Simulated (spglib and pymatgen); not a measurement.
Data:

```yaml
crystal:
  lattice:
    - [7.44464, 0.00000, 0.00000]
    - [0.00000, 14.01858, 0.00000]
    - [0.00000, 0.00000, 8.29965]
  atoms:
    - { symbol: Na, position: [0.43372, 0.39121, 0.61802] }
    - { symbol: Na, position: [0.56628, 0.60879, 0.38198] }
    - { symbol: Na, position: [0.06628, 0.60879, 0.11802] }
    - { symbol: Na, position: [0.93372, 0.39121, 0.88198] }
    - { symbol: Na, position: [0.93372, 0.10879, 0.38198] }
    - { symbol: Na, position: [0.06628, 0.89121, 0.61802] }
    - { symbol: Na, position: [0.56628, 0.89121, 0.88198] }
    - { symbol: Na, position: [0.43372, 0.10879, 0.11802] }
    - { symbol: Hg, position: [0.26718, 0.69144, 0.77255] }
    - { symbol: Hg, position: [0.73282, 0.30856, 0.22745] }
    - { symbol: Hg, position: [0.23282, 0.30856, 0.27255] }
    - { symbol: Hg, position: [0.76718, 0.69144, 0.72745] }
    - { symbol: Hg, position: [0.76718, 0.80856, 0.22745] }
    - { symbol: Hg, position: [0.23282, 0.19144, 0.77255] }
    - { symbol: Hg, position: [0.73282, 0.19144, 0.72745] }
    - { symbol: Hg, position: [0.26718, 0.80856, 0.27255] }
    - { symbol: Hg, position: [0.50000, 0.50000, 0.00000] }
    - { symbol: Hg, position: [0.00000, 0.50000, 0.50000] }
    - { symbol: Hg, position: [0.00000, 0.00000, 0.00000] }
    - { symbol: Hg, position: [0.50000, 0.00000, 0.50000] }
    - { symbol: S, position: [0.73631, 0.51502, 0.65587] }
    - { symbol: S, position: [0.26369, 0.48498, 0.34413] }
    - { symbol: S, position: [0.76369, 0.48498, 0.15587] }
    - { symbol: S, position: [0.23631, 0.51502, 0.84413] }
    - { symbol: S, position: [0.23631, 0.98498, 0.34413] }
    - { symbol: S, position: [0.76369, 0.01502, 0.65587] }
    - { symbol: S, position: [0.26369, 0.01502, 0.84413] }
    - { symbol: S, position: [0.73631, 0.98498, 0.15587] }
    - { symbol: S, position: [0.51076, 0.26890, 0.89853] }
    - { symbol: S, position: [0.48924, 0.73110, 0.10147] }
    - { symbol: S, position: [0.98924, 0.73110, 0.39853] }
    - { symbol: S, position: [0.01076, 0.26890, 0.60147] }
    - { symbol: S, position: [0.01076, 0.23110, 0.10147] }
    - { symbol: S, position: [0.98924, 0.76890, 0.89853] }
    - { symbol: S, position: [0.48924, 0.76890, 0.60147] }
    - { symbol: S, position: [0.51076, 0.23110, 0.39853] }
```

### Question
Find the space group, the conventional cell and the occupied Wyckoff positions.

### Answer
Orthorhombic, point group mmm, Pearson symbol oP36; the primitive cell holds 36 atoms. Sites, in one of the equivalent choices of origin:

Space group Pbca (No. 61); a = 7.445 Å, b = 14.019 Å, c = 8.300 Å, α = β = γ = 90.00°

```json
[
 {"atom": "Na", "site": "8c", "symmetry": "1", "x": "0.4337", "y": "0.1088", "z": "0.1180"},
 {"atom": "Hg", "site": "8c", "symmetry": "1", "x": "0.2328", "y": "0.3086", "z": "0.2725"},
 {"atom": "Hg", "site": "4a", "symmetry": "-1", "x": "0.0000", "y": "0.0000", "z": "0.0000"},
 {"atom": "S", "site": "8c", "symmetry": "1", "x": "0.2637", "y": "0.4850", "z": "0.3441"},
 {"atom": "S", "site": "8c", "symmetry": "1", "x": "0.0108", "y": "0.2311", "z": "0.1015"}
]
```

Structure: Materials Project mp-505121, relaxed with DFT. (spglib and pymatgen; tolerance 0.01 Å.)
